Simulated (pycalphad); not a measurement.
Source of the numbers: pycalphad with the COST 507 light-alloy database (1999); pressure 1 atm. These are 1990s assessments: newer ones move some temperatures and phases. Kinetics are ignored, which matters at the lower temperatures.

Molar enthalpy of Al-18.44Mg (wt.%) in equilibrium (SER reference):

```csv
T (°C),H (kJ/mol),phases
827,32.13,LIQUID
787,30.84,LIQUID
747,29.55,LIQUID
707,28.26,LIQUID
667,26.97,LIQUID
627,25.69,LIQUID
587,24.43,LIQUID
547,21.79,LIQUID + FCC_A1
507,17.78,LIQUID + FCC_A1
467,14.90,FCC_A1 + LIQUID
427,11.51,FCC_A1 + ALMG_BETA
387,10.06,FCC_A1 + ALMG_BETA
347,8.69,FCC_A1 + ALMG_BETA
307,7.39,FCC_A1 + ALMG_BETA
267,6.15,FCC_A1 + ALMG_BETA
227,4.95,FCC_A1 + ALMG_BETA
187,3.80,FCC_A1 + ALMG_BETA
147,2.68,FCC_A1 + ALMG_BETA
107,1.59,FCC_A1 + ALMG_BETA
```

Cooling from 587 °C to 427 °C, across the freezing range, releases 12.9 kJ/mol, or 489 J/g. The slope is 31 J/(mol K) in the liquid and 36 J/(mol K) just below the solidus, where it includes any heat of precipitation. Liquidus 560 °C, solidus 450 °C. Changes were sought between steps of 40 K, so a narrower field can be missed.

Database names, with the compositions (at.%) that they take in these runs: ALMG_BETA: Al 61 Mg 39. FCC_A1 is fcc.
